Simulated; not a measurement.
A geometry optimisation was started from the structure below. [1,3-disilacyclobutane]+, multiplicity 4.

```xyz
12

C      0.2472     0.3363     1.2585
Si     1.3718    -0.2397    -0.2271
C     -0.2286    -0.3876    -1.1999
Si    -1.3510     0.2766     0.2091
H      0.4852     1.3452     1.6164
H      0.2494    -0.2968     2.0931
H      2.2868     0.7309    -0.6966
H      2.0310    -1.5427     0.0592
H     -0.2855     0.1940    -2.1641
H     -0.5406    -1.4146    -1.5564
H     -1.9532     1.6236    -0.0689
H     -2.3127    -0.6251     0.6767
```
Charge +1, spin multiplicity 4.

**Question.** What does the optimisation end at, by PBE0/def2-TZVP, unrestricted?

**Answer.** After 27 energy evaluations the energy has fallen by 92.2 kcal/mol and it rearranges. Against the intended bonding: No longer counted as bonds: C3–Si4 (1.92 → 3.21 Å). The end point (C1): minimum.

Final geometry:
```xyz
12

C      0.2315     0.4712     1.1923
Si     1.0644    -0.4964    -0.3054
C      0.2224    -0.2345    -1.8987
Si    -1.5759    -0.2331     0.7606
H      0.1903     1.5613     1.1380
H      0.6392     0.1203     2.1408
H      2.3006     0.3366    -0.0765
H      1.2052    -1.9040     0.1055
H      0.1544     0.7423    -2.3678
H     -0.1944    -1.0589    -2.4682
H     -2.1772     0.5373    -0.3524
H     -2.0607     0.1578     2.1319
```

At this level the state lies 79.5 kcal/mol above the end found at multiplicity 2. At the end point <S²> = 3.76. Bonds are judged by distance (1.2 times the sum of covalent radii, 1.32 for bridging hydrogen, 1.5 where pieces are held stiffly; atoms across a flat four-ring of two O, N, S or halogen bridges, and doubly bridged s-block atoms, are not joined).
